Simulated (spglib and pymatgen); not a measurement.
**SrGe(PO₄)₂: a form to analyse**

An unreduced description of a crystal follows.

```cif
data_Ge2O16P4Sr2
_chemical_formula_sum 'Ge2 O16 P4 Sr2'
_space_group_name_H-M_alt 'P 1'
_space_group_IT_number 1
_cell_length_a 13.76633
_cell_length_b 8.49884
_cell_length_c 14.67882
_cell_angle_alpha 33.421
_cell_angle_beta 61.343
_cell_angle_gamma 31.510
loop_
_space_group_symop_operation_xyz
  'x, y, z'
loop_
_atom_site_label
_atom_site_type_symbol
_atom_site_fract_x
_atom_site_fract_y
_atom_site_fract_z
_atom_site_occupancy
Ge1 Ge 0.41174 0.96811 0.85874 1
Ge2 Ge 0.41174 0.96811 0.35874 1
O1 O 0.14483 0.79158 0.99504 1
O2 O 0.08185 0.34374 0.13797 1
O3 O 0.69589 0.72970 0.03377 1
O4 O 0.65616 0.69281 0.89975 1
O5 O 0.16732 0.24341 0.81773 1
O6 O 0.15038 0.68587 0.23012 1
O7 O 0.67310 0.25035 0.48736 1
O8 O 0.60678 0.31667 0.18652 1
O9 O 0.67865 0.14464 0.72244 1
O10 O 0.12209 0.81432 0.66588 1
O11 O 0.21670 0.61955 0.53096 1
O12 O 0.70139 0.12190 0.05160 1
O13 O 0.19820 0.15077 0.34861 1
O14 O 0.12759 0.20652 0.68371 1
O15 O 0.62528 0.78545 0.36887 1
O16 O 0.74163 0.59248 0.57951 1
P1 P 0.03739 0.36062 0.74664 1
P2 P 0.76793 0.63008 0.45268 1
P3 P 0.05555 0.30614 0.26480 1
P4 P 0.78609 0.57560 0.97084 1
Sr1 Sr 0.46349 0.81286 0.66049 1
Sr2 Sr 0.35999 0.12336 0.05699 1
```

Problem. Find the space group, the conventional cell and the occupied Wyckoff positions.

Solution. Monoclinic, point group 2/m, Pearson symbol mS48; the primitive cell holds 24 atoms. Sites, in one of the equivalent choices of origin:

Space group C2/c (No. 15); a = 16.226 Å, b = 5.064 Å, c = 7.890 Å, α = γ = 90.00°, β = 115.46°

```json
[
 {"atom": "Sr", "site": "4e", "symmetry": "2", "x": "0.0000", "y": "0.1983", "z": "0.7500"},
 {"atom": "Ge", "site": "4c", "symmetry": "-1", "x": "0.2500", "y": "0.2500", "z": "0.0000"},
 {"atom": "P", "site": "8f", "symmetry": "1", "x": "0.1470", "y": "0.2591", "z": "0.2622"},
 {"atom": "O", "site": "8f", "symmetry": "1", "x": "0.1646", "y": "0.0283", "z": "0.4032"},
 {"atom": "O", "site": "8f", "symmetry": "1", "x": "0.3496", "y": "0.0218", "z": "0.1327"},
 {"atom": "O", "site": "8f", "symmetry": "1", "x": "0.2244", "y": "0.2654", "z": "0.2034"},
 {"atom": "O", "site": "8f", "symmetry": "1", "x": "0.0521", "y": "0.2271", "z": "0.1091"}
]
```

Structure: Materials Project mp-1020628, relaxed with DFT. Analysis: spglib and pymatgen, 0.01 Å.
